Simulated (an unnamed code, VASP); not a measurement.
# BN in two plane-wave programs, part 3 of 3

Wanted: the spread between two codes on one cell, functional and k mesh.

VASP 6.6.1 and the unnamed code.

So far. Step 5 (unnamed code: single point, r2SCAN): The run ends at a pressure of 3.34 GPa, with forces up to 0.047 eV/Å.

The database entry behind the starting cell has ideal inner coordinates that were not refined, so it need not match the best structure at ambient conditions.

### Step 9. VASP: single point, LDA

Level of this step: LDA; plane waves and PAW (N, B) (VASP).

A single point gives forces, pressure and levels at one fixed geometry, so differences don't come from the geometry; what else differs is listed under the comparison.

Contents of INCAR:

```
SYSTEM = BN
PREC = Accurate
ENCUT = 520
EDIFF = 1E-07
NELM = 100
ISMEAR = 0
SIGMA = 0.05
LREAL = .FALSE.
ALGO = Normal
GGA = CA
NBANDS = 20
LWAVE = .FALSE.
LCHARG = .FALSE.
KPAR = 4
LOPTICS = .TRUE.
NEDOS = 2000
CSHIFT = 0.15
```

Contents of POSCAR:

```
BN
1.0
    2.5360000000      0.0000000000      0.0000000000
   -1.2680000000      2.1962404240      0.0000000000
    0.0000000000      0.0000000000      4.1990000000
N B
2 2
Direct
    0.3333333333      0.6666666667      0.8750000000
    0.6666666667      0.3333333333      0.3750000000
    0.3333333333      0.6666666667      0.5000000000
    0.6666666667      0.3333333333      0.0000000000
```

Contents of KPOINTS:

```
Automatic mesh
0
Gamma
14 14 8
0 0 0
```

The projector-augmented-wave data sets are N and B (PBE family, release 64).

Run with:

```
> mpirun -np 4 vasp_std
```

Numbers of over 12 decimals in the logs are rounded to 6 here.

The log of the run:

```text
[banner, memory and clock lines left out]
running    4 mpi-ranks, on    1 nodes
[...]
[... a notice as in an earlier step ...]

 LDA part: xc-table for (Slater(with rela. corr.)+CA(PZ))
 , standard interpolation
 POSCAR, INCAR and KPOINTS ok, starting setup
[...]
entering main loop
       N       E                     dE             d eps       ncg     rms          rms(c)
DAV:   1     0.343228487362E+02    0.34323E+02   -0.79347E+03  4816   0.780E+02
DAV:   2    -0.385476304780E+02   -0.72870E+02   -0.68724E+02  6172   0.207E+02
DAV:   3    -0.406401724202E+02   -0.20925E+01   -0.20754E+01  5800   0.297E+01
DAV:   4    -0.406446981288E+02   -0.45257E-02   -0.45252E-02  5204   0.149E+00
[...]
DAV:  11    -0.385193128677E+02    0.69790E-06   -0.91782E-06  5412   0.245E-02    0.122E-02
DAV:  12    -0.385193126503E+02    0.21735E-06   -0.10111E-06  5352   0.987E-03    0.689E-04
DAV:  13    -0.385193126508E+02   -0.47919E-09   -0.57605E-08  2760   0.208E-03
   1 F= -.38519313E+02 E0= -.38519313E+02  d E =-.814314E-11
 optical routines
 imaginary and real dielectric function
 recalculating local potential from charge density
 direction            1
 direction            2
 direction            3
```

Parts of OUTCAR (step 9):

```text
  Total       -0.6220146     -0.6220146     -0.7485881      0.0000000      0.0000000      0.0000000
  in kB      -42.6124160    -42.6124160    -51.2836002      0.0000000      0.0000000      0.0000000
  external PRESSURE =     -45.5028108 kB  Pullay stress =       0.0000000 kB

 POSITION                                       TOTAL-FORCE (eV/Angst)
 -----------------------------------------------------------------------------------
     -0.00000      1.46416      3.67413        -0.000000      0.000000     -0.052409
      1.26800      0.73208      1.57462         0.000000     -0.000000     -0.052409
     -0.00000      1.46416      2.09950         0.000000     -0.000000      0.052409
      1.26800      0.73208      0.00000         0.000000      0.000000      0.052409
 -----------------------------------------------------------------------------------
    total drift:                               -0.000000      0.000000     -0.000116

  FREE ENERGIE OF THE ION-ELECTRON SYSTEM (eV)
  ---------------------------------------------------
  free  energy   TOTEN  =       -38.5193126508 eV

  energy  without entropy=      -38.5193126508  energy(sigma->0) =      -38.51931265

[... 2 parts as in an earlier step ...]

[... 1 further part left out ...]
[key lines of the parts left out:]
E-fermi :   7.6353
```

### Step 10. The unnamed code: single point, LDA

The same cell, functional (in two slightly different forms), mesh and smearing now go to the unnamed code, which takes its cutoff from its data sets.

Contents of input.yaml:

```yaml
crystal:
  lattice:
    - [2.536, 0.0, 0.0]
    - [-1.268, 2.196240424, 0.0]
    - [0.0, 0.0, 4.199]
  atoms:
    - { symbol: "N", position: [0.3333333333, 0.6666666667, 0.875] }
    - { symbol: "N", position: [0.6666666667, 0.3333333333, 0.375] }
    - { symbol: B, position: [0.3333333333, 0.6666666667, 0.5] }
    - { symbol: B, position: [0.6666666667, 0.3333333333, 0.0] }
hamiltonian:
  xc: lda
  pseudopotentials: { kind: paw }
kpoints:
  mp_grid: { grid: [14, 14, 8] }
scf:
  occupations: { method: gaussian, width: 0.05 }
  n_extra_bands: 5
output:
  forces: true
  stress: true
  eigenvalues: true
```

Run with:

```
> dft run input.yaml --threads 2 --pin off --max-ram 4608MiB --backend cpu --events-out ev --progress --plain --runs-dir out
```

The log of the run:

```text
[...]
Crystal: 4 atoms, lattice volume = 23.387 Å³
Basis set: ecut = 420 eV, 465 PW (Γ)
Bands: 13, of which v1, the nominal top of the filled ones, is band 8 counted from 1 (7 counted from 0)
Symmetry: 12 space group operations
[...]
k-points: 120 of 1568 (time reversal used)
[...]
k-point 0: bands = [... 4 lower, 9.0969, 10.9855, 11.2362, 11.2362, 19.5546, 19.5546, 19.7521, 20.9880, ... 1 higher]
  k-point 1: bands = [... 4 lower, 9.1638, 10.4629, 11.1346, 11.1346, 19.6685, 19.6685, 19.9763, 20.9756, ... 1 higher]
  k-point 2: bands = [... 4 lower, 9.3588, 9.3588, 10.8561, 10.8561, 19.9943, 19.9943, 20.3895, 20.9409, ... 1 higher]
  k-point 119: bands = [... 4 lower, 3.6298, 3.6298, 8.1594, 8.1594, 20.3608, 20.3608, 21.5339, 21.5339, ... 1 higher]
[key lines of the parts left out:]
SCF converged after 6 iterations
Free energy (F): -1052.858243 eV
Fermi energy:    13.786515 eV
P = ⅓ Tr σ = -6.1598 GPa (-61.598 kbar)
```

It took 1.8 s on 2 threads of Arm Neoverse V2, shared host; peak memory 0.31 GiB; 3.2 s of CPU time.

The run ends at a pressure of -6.16 GPa, with forces up to 0.048 eV/Å.

### Step 11. Differences

What differs besides the data sets and the points named for the pairs above, as far as they apply: the two LDA forms differ slightly; the unnamed code makes its cores anew for this functional, VASP keeps those of its PBE data sets; VASP's log shows a relativistic correction to its local exchange, the unnamed code's none. Total energies have different zeros and are not compared.

Compared:

| quantity | unnamed code | VASP | difference |
| --- | --- | --- | --- |
| pressure (GPa) | -6.16 | -4.55 | -1.61 |
| pressure without the unnamed code's Pulay correction (GPa) | -7.50 | -4.55 | -2.95 |
| gap on the k mesh (eV) | 5.101 | 5.080 | +0.021 |

Forces (eV/Å; atoms numbered as in POSCAR):

| atom | unnamed code x, y, z | VASP x, y, z |
| --- | --- | --- |
| N1 | 0.000, 0.000, -0.048 | 0.000, 0.000, -0.052 |
| N2 | 0.000, 0.000, -0.048 | 0.000, 0.000, -0.052 |
| B3 | 0.000, 0.000, 0.048 | 0.000, 0.000, 0.052 |
| B4 | 0.000, 0.000, 0.048 | 0.000, 0.000, 0.052 |

The forces differ by 2.6 meV/Å r.m.s., which is 8.5 % of the r.m.s. force of 0.03 eV/Å (both taken over all components). A gap on the mesh is an upper bound, since the band edges may lie between its points. The unnamed code's pressure holds a Pulay correction of 1.34 GPa; VASP's holds none.

### Step 12. Further runs

Further runs change the set-up of one program: the unnamed code's method, potentials or start, or VASP's data sets, cutoff or form of LDA. The table gives the unnamed code less VASP for each quantity, since a change that brings one quantity closer may part another.

| run | r.m.s. force difference (meV/Å) | pressure (GPa) | gap on the k mesh (eV) | pressure without the unnamed code's Pulay correction (GPa) |
| --- | --- | --- | --- | --- |
| as above | 2.6 | -1.6 | 0.021 | -3.0 |
| cores kept as stored | 1.7 | -1.0 | 0.018 | -2.3 |
| unnamed code's all-electron LAPW method | 2.5 | -1.5 | 0.0091 |  |
| unnamed code's larger PAW set (cutoff 900 eV) | 2.7 | -1.5 | 0.0099 | -1.9 |
| norm-conserving potentials (cutoff 1143 eV) | 1.1 | -1.2 | 0.078 |  |

Wall times of the further runs, in the table's order: the unnamed code 2.5 s, the unnamed code 30 s, the unnamed code 12 s and the unnamed code 7.8 s, on 2 threads of Arm Neoverse V2, shared host.

### Step 13. Outcome

| Property | Result |
| --- | --- |
| difference in ε∞ zz (dielectric response, PBE) | 0.30 % |
| difference in pressure (single point, r2SCAN) | -1.2 GPa |
| difference in pressure (single point, LDA) | -1.6 GPa |

In words: The difference in pressure is -1.6 GPa (single point, LDA), beyond the 1 GPa picked in this series as the mark of a large difference. Single point, r2SCAN, cores kept as stored: the difference in pressure without the unnamed code's Pulay correction goes from -1.2 to -1.5 GPa. Single point, r2SCAN, the unnamed code's all-electron LAPW method: the difference in gap on the k mesh goes from 0.034 to 0.016 eV. Single point, r2SCAN, the unnamed code's larger PAW set (cutoff 900 eV): the difference in gap on the k mesh goes from 0.034 to 0.020 eV. Single point, LDA, cores kept as stored: r.m.s. force difference goes from 2.6 to 1.7 meV/Å; the difference in pressure goes from -1.6 to -1.0 GPa. Single point, LDA, the unnamed code's all-electron LAPW method: the difference in gap on the k mesh goes from 0.021 to 0.0091 eV. 1 further run of this series is not shown here. Such differences can come from data sets, numerical settings and the points named under the comparisons, not from the functional's error against experiment.

[Lines on the potential files, build, host, timing and source positions are cut from VASP's logs without a mark.]

[Logs are printed without paths, hosts, clocks, repeated set-up lines and the standing remarks that a program may print on its own settings, such as how far it seeks lower states.]

[Hosts, paths, dates, database ids (printed as entryN), source tags and the programs' standing remarks are cut or masked in the printed files.]
